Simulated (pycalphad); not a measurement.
## Effect of Sn content in Al-Sn-Zn

All values are pycalphad results on the COST 507 light-alloy database (1999) (1 atm), not direct measurements. The data set is of 1999 and partly superseded. Amounts are mole fractions of atoms.

```json
[
 {"alloy": "Al-7.84Sn-0.36Zn (at.%)", "liquidus (°C)": "621", "first solid": "fcc", "solidus (°C)": "226", "phases at 227 °C": "fcc 0.92, liquid 0.06, bct (Sn) 0.02"},
 {"alloy": "Al-11.75Sn-0.36Zn (at.%)", "liquidus (°C)": "609", "first solid": "fcc", "solidus (°C)": "226", "phases at 227 °C": "fcc 0.88, liquid 0.08, bct (Sn) 0.04"},
 {"alloy": "Al-15.67Sn-0.36Zn (at.%)", "liquidus (°C)": "602", "first solid": "fcc", "solidus (°C)": "226", "phases at 227 °C": "fcc 0.84, liquid 0.09, bct (Sn) 0.07"},
 {"alloy": "Al-23.51Sn-0.36Zn (at.%)", "liquidus (°C)": "593", "first solid": "fcc", "solidus (°C)": "226", "phases at 227 °C": "fcc 0.76, bct (Sn) 0.12, liquid 0.12"}
]
```
